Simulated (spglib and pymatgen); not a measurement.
# PrBrO in P4/nmm

Space group P4/nmm, origin choice 1 (No. 129); a = 4.0925 Å, b = 4.0925 Å, c = 7.6433 Å, α = 90.00°, β = 90.00°, γ = 90.00°

```json
[
 {"atom": "Pr", "site": "2c", "symmetry": "4mm", "x": "0.5000", "y": "0.0000", "z": "0.1559"},
 {"atom": "Br", "site": "2c", "symmetry": "4mm", "x": "0.0000", "y": "0.5000", "z": "0.3569"},
 {"atom": "O", "site": "2a", "symmetry": "-4m2", "x": "0.0000", "y": "0.0000", "z": "0.0000"}
]
```

All O atoms are moved by 0.15 Å along [100], the rest is kept.

### Question
Which space group has the crystal after this change?

### Answer
Orthorhombic, point group mm2 (order 4, from 16), Pearson symbol oP6. (No energy is implied.) Sites in one of the equivalent settings:

Space group Pmn2₁ (No. 31); a = c = 4.0925 Å, b = 7.6433 Å, α = β = γ = 90.00°

```tsv
atom	site	symmetry	x	y	z
Pr	2a	m..	0.0000	0.1559	0.5000
Br	2a	m..	0.5000	0.3569	0.0000
O	2a	m..	0.0000	0.0000	0.0367
```

The structure is the DFT-relaxed one (GGA, GGA+U or r2SCAN) of Materials Project entry mp-975666. By spglib and pymatgen, symprec 0.01 Å.
